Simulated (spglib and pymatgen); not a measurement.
```cif
data_Hf10Si6
_chemical_formula_sum 'Hf10 Si6'
_space_group_name_H-M_alt 'P63/mcm'
_space_group_IT_number 193
_space_group_name_Hall '-P 6c 2'
_cell_length_a 7.85042
_cell_length_b 7.85042
_cell_length_c 5.47632
_cell_angle_alpha 90.000
_cell_angle_beta 90.000
_cell_angle_gamma 120.000
loop_
_atom_site_label
_atom_site_type_symbol
_atom_site_symmetry_multiplicity
_atom_site_Wyckoff_symbol
_atom_site_fract_x
_atom_site_fract_y
_atom_site_fract_z
_atom_site_occupancy
Hf1 Hf 6 g 0.25303 0.25303 0.75000 1
Hf2 Hf 4 d 0.33333 0.66667 0.00000 1
Si1 Si 6 g 0.39070 0.39070 0.25000 1
```

Which lines does a powder of this crystal give with Ag Kα radiation (λ = 0.560885 Å)?

Simulated powder pattern, Ag Kα, λ = 0.560885 Å (kinematic, ideal powder, no thermal factors, no anomalous dispersion; the 30 strongest lines at most, above 1 %, up to 2θ = 30°):

```json
[
 {"2θ (°)": "8.19", "I/Imax (%)": "9.7", "hkl": "(1 1 -2 0)"},
 {"2θ (°)": "9.46", "I/Imax (%)": "41", "hkl": "(2 0 -2 0)"},
 {"2θ (°)": "10.09", "I/Imax (%)": "62", "hkl": "(1 1 -2 1)"},
 {"2θ (°)": "11.76", "I/Imax (%)": "5.7", "hkl": "(0002)"},
 {"2θ (°)": "12.53", "I/Imax (%)": "52", "hkl": "(2 1 -3 0)"},
 {"2θ (°)": "12.68", "I/Imax (%)": "45", "hkl": "(1 0 -1 2)"},
 {"2θ (°)": "13.85", "I/Imax (%)": "96", "hkl": "(2 1 -3 1)"},
 {"2θ (°)": "14.22", "I/Imax (%)": "57", "hkl": "(3 0 -3 0)"},
 {"2θ (°)": "14.35", "I/Imax (%)": "100", "hkl": "(1 1 -2 2)"},
 {"2θ (°)": "18.99", "I/Imax (%)": "7.8", "hkl": "(4 0 -4 0)"},
 {"2θ (°)": "19.51", "I/Imax (%)": "12", "hkl": "(1 1 -2 3)"},
 {"2θ (°)": "20.25", "I/Imax (%)": "36", "hkl": "(2 2 -4 2)"},
 {"2θ (°)": "20.72", "I/Imax (%)": "11", "hkl": "(3 2 -5 0)"},
 {"2θ (°)": "20.81", "I/Imax (%)": "24", "hkl": "(3 1 -4 2)"},
 {"2θ (°)": "21.55", "I/Imax (%)": "27", "hkl": "(3 2 -5 1)"},
 {"2θ (°)": "21.72", "I/Imax (%)": "28", "hkl": "(2 1 -3 3)"},
 {"2θ (°)": "21.79", "I/Imax (%)": "23", "hkl": "(4 1 -5 0)"},
 {"2θ (°)": "22.40", "I/Imax (%)": "42", "hkl": "(4 0 -4 2)"},
 {"2θ (°)": "23.64", "I/Imax (%)": "12", "hkl": "(0004)"},
 {"2θ (°)": "24.83", "I/Imax (%)": "6.2", "hkl": "(4 1 -5 2)"},
 {"2θ (°)": "25.22", "I/Imax (%)": "9.4", "hkl": "(4 2 -6 0)"},
 {"2θ (°)": "25.46", "I/Imax (%)": "7.8", "hkl": "(3 3 -6 1)"},
 {"2θ (°)": "25.52", "I/Imax (%)": "6.1", "hkl": "(2 0 -2 4)"},
 {"2θ (°)": "26.56", "I/Imax (%)": "7.8", "hkl": "(5 1 -6 0)"},
 {"2θ (°)": "26.63", "I/Imax (%)": "8.4", "hkl": "(5 0 -5 2)"},
 {"2θ (°)": "26.84", "I/Imax (%)": "13", "hkl": "(2 1 -3 4)"},
 {"2θ (°)": "27.22", "I/Imax (%)": "15", "hkl": "(5 1 -6 1)"},
 {"2θ (°)": "27.36", "I/Imax (%)": "13", "hkl": "(3 2 -5 3)"},
 {"2θ (°)": "27.48", "I/Imax (%)": "12", "hkl": "(3 3 -6 2)"},
 {"2θ (°)": "27.69", "I/Imax (%)": "17", "hkl": "(3 0 -3 4)"}
]
```

The structure is the DFT-relaxed one (GGA, GGA+U or r2SCAN) of Materials Project entry mp-15965. Worked out with spglib and pymatgen to 0.01 Å.
